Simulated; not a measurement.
Input file for the program: U-r2SCAN/def2-TZVPP on AlH2 (SMILES [AlH2]), 2S+1 = 2.

Input for the program:
```yaml
crystal:
  periodic: [false, false, false]
  atoms:
    - {symbol: Al, position_ang: [-0.00022745, 0.10995292, 0.00000000]}
    - {symbol: H, position_ang: [-1.36917931, -0.71752931, 0.00000000]}
    - {symbol: H, position_ang: [1.37213615, -0.71185860, 0.00000000]}
basis:
  gaussian:
    orbitals: def2-TZVPP
hamiltonian:
  xc: {name: r2SCAN}
magnetization: {spin_polarized: true, initial_magnetization: 1}
accuracy: high
relax: {f_tol: 0.0005, max_steps: 60}
output: {forces: true}
```

The log:

```
WARN dft: RAYON_NUM_THREADS=1 ignored (pool sized by the plan → 1); use --threads N
Functional definition: r2SCAN
integrals: 0.06 GiB planned
1105 factors; integrals over basis functions are off by at most 2.0e-9 eV
mean field: 0.26 GiB planned
mean field evaluation 1: about -6626.1353 eV, gradient 9.3e0 eV
mean field evaluation 2: about -6626.6044 eV, gradient 5.7e0 eV
mean field evaluation 4: about -6626.8942 eV, gradient 1.7e-1 eV
mean field evaluation 8: about -6626.8940 eV, gradient 1.6e-3 eV
mean field evaluation 16: about -6626.8940 eV, gradient 5.2e-7 eV
mean field -6626.89401191 eV, -243.5338630675 hartree, gradient 7.9e-9 eV, S^2 0.752814; 0 other end points of the search recorded, 0 dependent functions left out
the calculation of the forces begins
reference -6626.89401594 eV, -243.5338632157 hartree; 8, 7 occupied and 62, 63 virtual orbitals, 1105 factors
relax step   1: F+E_penalty+E_count = -6626.89401191 eV  Δ(F+E_penalty+E_count) = +0.000e0 eV  max|allowed force component| = 1.995e-3 eV/Å  Δτ_max = 0.0000 Å  (32 SCF iters, accepted)
these checks for a lower state are left out or cut short: starts, cluster_reference, orbital_swaps, neighbouring_geometries, increment
integrals: 0.06 GiB planned
1105 factors; integrals over basis functions are off by at most 2.0e-9 eV
mean field: 0.26 GiB planned
mean field -6626.89401273 eV, -243.5338630977 hartree, gradient 2.4e-8 eV, S^2 0.752815; 0 other end points of the search recorded, 0 dependent functions left out
the calculation of the forces begins
reference -6626.89401676 eV, -243.5338632459 hartree; 8, 7 occupied and 62, 63 virtual orbitals, 1105 factors
relax step   2: F+E_penalty+E_count = -6626.89401273 eV  Δ(F+E_penalty+E_count) = -8.219e-7 eV  max|allowed force component| = 1.106e-3 eV/Å  Δτ_max = 0.0006 Å  (31 SCF iters, accepted)
these checks for a lower state are left out or cut short: starts, cluster_reference, orbital_swaps, neighbouring_geometries, increment
integrals: 0.06 GiB planned
1105 factors; integrals over basis functions are off by at most 2.0e-9 eV
mean field: 0.26 GiB planned
mean field evaluation 32: about -6626.8944 eV, gradient 2.8e-2 eV
mean field -6626.89401298 eV, -243.5338631071 hartree, gradient 4.6e-8 eV, S^2 0.752815; 0 other end points of the search recorded, 0 dependent functions left out
the calculation of the forces begins
reference -6626.89401702 eV, -243.5338632553 hartree; 8, 7 occupied and 62, 63 virtual orbitals, 1105 factors
relax step   3: F+E_penalty+E_count = -6626.89401298 eV  Δ(F+E_penalty+E_count) = -2.545e-7 eV  max|allowed force component| = 2.400e-5 eV/Å  Δτ_max = 0.0002 Å  (28 SCF iters, accepted)
integrals: 0.06 GiB planned
1105 factors; integrals over basis functions are off by at most 2.0e-9 eV
mean field: 0.26 GiB planned
mean field -6626.89401298 eV, -243.5338631071 hartree, gradient 4.6e-8 eV, S^2 0.752815; 1 other end points of the search recorded, 0 dependent functions left out
the calculation of the forces begins
reference -6626.89401702 eV, -243.5338632553 hartree; 8, 7 occupied and 62, 63 virtual orbitals, 1105 factors
Total energy: -6626.89401702 eV, -243.5338632553 hartree
Atom 0 at    -0.000228     0.110351     0.000000 Å, force     0.000000    -0.000024    -0.000000 eV/Å
Atom 1 at    -1.368787    -0.717728    -0.000000 Å, force     0.000019     0.000012    -0.000000 eV/Å
Atom 2 at     1.371745    -0.712059    -0.000000 Å, force    -0.000019     0.000012    -0.000000 eV/Å
Dipole moment:    -0.000202     0.097430     0.000000 e Å
```

Self-consistency was reached.

Cost: about 21 core-seconds (a rough figure).
